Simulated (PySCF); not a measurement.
C$_{4}$H$_{5}$O$_{2}$ (SMILES CC(O)=C[C]=O), doublet, at a GFN2-xTB geometry, atoms displaced at random by about 0.08 Å a coordinate; PySCF with B3LYP/6-31G, gradient.

PySCF was given this input:
```python
from pyscf import gto, scf, dft

mol = gto.Mole()
mol.atom = '''
    C    -2.149890   -0.246804    0.195783
    C    -0.738770   -0.318398   -0.111165
    O    -0.379054   -1.406051   -0.552069
    C     0.064105    0.812393    0.275276
    C     1.411236    0.759299    0.031052
    O     2.598357    0.855368   -0.016540
    H    -2.645246   -1.083726    0.239797
    H    -2.595528    0.291129    0.867126
    H    -2.710275    0.287645   -0.797471
    H     0.590363   -1.591949   -0.543988
    H    -0.386829    1.673741    0.603239
'''
mol.basis = '6-31g'
mol.charge = 0
mol.spin = 1
mol.verbose = 4
mol.build()

mf = dft.UKS(mol)
mf.xc = 'b3lyp'
mf.conv_tol = 1e-4
mf.kernel()
g = mf.nuc_grad_method()
grad = g.kernel()
```

Q: Predict the main parts of the log of this PySCF run.

A: 
```
PySCF version 2.14.0

[INPUT] verbose = 4
[INPUT] num. atoms = 11
[INPUT] num. electrons = 45
[INPUT] charge = 0
[INPUT] spin (= nelec alpha-beta = 2S) = 1
[INPUT] symmetry False subgroup None
[INPUT] Mole.unit = angstrom
[INPUT] Symbol           X                Y                Z      unit          X                Y                Z       unit  Magmom
[INPUT]  1 C     -2.149890000000  -0.246804000000   0.195783000000 AA   -4.062703297941  -0.466391966447   0.369976249846 Bohr   0.0
[INPUT]  2 C     -0.738770000000  -0.318398000000  -0.111165000000 AA   -1.396072969045  -0.601685018609  -0.210071404637 Bohr   0.0
[INPUT]  3 O     -0.379054000000  -1.406051000000  -0.552069000000 AA   -0.716308246421  -2.657051307171  -1.043259211863 Bohr   0.0
[INPUT]  4 C      0.064105000000   0.812393000000   0.275276000000 AA    0.121140893215   1.535200275514   0.520196248666 Bohr   0.0
[INPUT]  5 C      1.411236000000   0.759299000000   0.031052000000 AA    2.666849537127   1.434867156656   0.058679775620 Bohr   0.0
[INPUT]  6 O      2.598357000000   0.855368000000  -0.016540000000 AA    4.910183103847   1.616411255717  -0.031256070100 Bohr   0.0
[INPUT]  7 H     -2.645246000000  -1.083726000000   0.239797000000 AA   -4.998790472101  -2.047945334070   0.453150655492 Bohr   0.0
[INPUT]  8 H     -2.595528000000   0.291129000000   0.867126000000 AA   -4.904837068640   0.550154076919   1.638630655490 Bohr   0.0
[INPUT]  9 H     -2.710275000000   0.287645000000  -0.797471000000 AA   -5.121677472256   0.543570271101  -1.507001782283 Bohr   0.0
[INPUT] 10 H      0.590363000000  -1.591949000000  -0.543988000000 AA    1.115624384077  -3.008347614275  -1.027988335050 Bohr   0.0
[INPUT] 11 H     -0.386829000000   1.673741000000   0.603239000000 AA   -0.731000867039   3.162912093456   1.139956497657 Bohr   0.0

nuclear repulsion = 213.688994092601
number of shells = 40
number of NR pGTOs = 152
number of NR cGTOs = 64
basis = 6-31g
ecp = {}

******** <class 'pyscf.dft.uks.UKS'> ********
method = UKS
initial guess = minao
damping factor = 0
level_shift factor = 0
DIIS = <class 'pyscf.scf.diis.CDIIS'>
diis_start_cycle = 1
diis_space = 8
diis_damp = 0
SCF conv_tol = 0.0001
SCF conv_tol_grad = None
SCF max_cycles = 50
direct_scf = True
direct_scf_tol = 1e-13
number electrons alpha = 23  beta = 22
XC library pyscf.dft.libxc version 7.1.2
    S. Lehtola, C. Steigemann, M. J. T. Oliveira, and M. A. L. Marques,  SoftwareX 7, 1–5 (2018)
XC functionals = b3lyp
    P. J. Stephens, F. J. Devlin, C. F. Chabalowski, and M. J. Frisch,  J. Phys. Chem. 98, 11623 (1994)
radial grids:
    Treutler-Ahlrichs [JCP 102, 346 (1995); DOI:10.1063/1.469408] (M4) radial grids

becke partition: Becke, JCP 88, 2547 (1988); DOI:10.1063/1.454033
pruning grids: <function nwchem_prune>
grids dens level: 3
symmetrized grids: False
atomic radii adjust function: <function treutler_atomic_radii_adjust>
small_rho_cutoff = 0
Set gradient conv threshold to 0.01
tot grids = 133680
init E= -306.830137101472

cycle= 1 E= -305.434653605854  delta_E=  1.4  |g|= 0.645  |ddm|= 2.65
cycle= 2 E= -304.344922921507  delta_E= 1.09  |g|= 1.64  |ddm|= 2.41
cycle= 3 E= -305.538869506275  delta_E= -1.19  |g|= 0.395  |ddm|= 2.19
cycle= 4 E= -305.61291133967  delta_E= -0.074  |g|= 0.105  |ddm|= 0.665
cycle= 5 E= -305.615620140388  delta_E= -0.00271  |g|= 0.0756  |ddm|= 0.273
cycle= 6 E= -305.618680987219  delta_E= -0.00306  |g|= 0.0149  |ddm|= 0.118
cycle= 7 E= -305.618824760845  delta_E= -0.000144  |g|= 0.00576  |ddm|= 0.0306
cycle= 8 E= -305.618848345009  delta_E= -2.36e-05  |g|= 0.00226  |ddm|= 0.0155
Extra cycle  E= -305.618845011463  delta_E= 3.33e-06  |g|= 0.00415  |ddm|= 0.00593
converged SCF energy = -305.618845011463  <S^2> = 0.75472086  2S+1 = 2.0047153

******** <class 'pyscf.grad.uks.Gradients'> for <class 'pyscf.dft.uks.UKS'> ********
unit = Eh/Bohr
grid_response = False
--------------- UKS gradients ---------------
         x                y                z
0 C    -0.0068739495    -0.0532357783     0.1464444496
1 C     0.0257661417    -0.1655828266    -0.0914841732
2 O    -0.0550723213     0.1351867170     0.0471974468
3 C    -0.0147126339     0.0611545835     0.0303802842
4 C     0.0403680273     0.0332810315     0.0123516551
5 O    -0.0567845910    -0.0181580071    -0.0061508377
6 H     0.0420898267     0.1083742846    -0.0003177033
7 H     0.0229761877    -0.0772440664    -0.0937659763
8 H    -0.0263462483     0.0243174023    -0.0365600067
9 H    -0.0015254171    -0.0086077829     0.0099147335
10 H     0.0300975694    -0.0395009952    -0.0180042324
----------------------------------------------
```
